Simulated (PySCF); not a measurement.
Gas-phase reaction: 2 SiCl3F + 2 Si = SiF2 + 3 SiCl2

Method: PySCF energies plus ideal-gas RRHO corrections (1 bar). † marks an energy on the PBE0/def2-TZVP geometry and frequencies; other levels use their own. CCSD(T) freezes the core. 6-31G* has spherical d functions here. Open shells (unrestricted): Si (multiplicity 3); the rest are closed-shell singlets. Spin-orbit splitting is ignored; it lowers the true energy and changes the entropy of Si. B3LYP is the form with VWN-RPA correlation. CCSD(T) isn't extrapolated to the basis-set limit.

B3LYP/6-31G* gives ΔH°(298 K) = -272 kJ.

Question: What do CCSD(T)/def2-TZVPP†, M06-2X/def2-TZVP†, HF/def2-TZVP† give?

Answer: CCSD(T)/def2-TZVPP†: -215 kJ; M06-2X/def2-TZVP†: -274 kJ; HF/def2-TZVP†: -37 kJ. For scale, ΔH°(298 K) is -272 kJ at this level, -288 kJ at ωB97M-V/def2-TZVP†, and runs from -485 to -29 kJ over the 20 levels computed († marks an energy on the PBE0/def2-TZVP geometry).
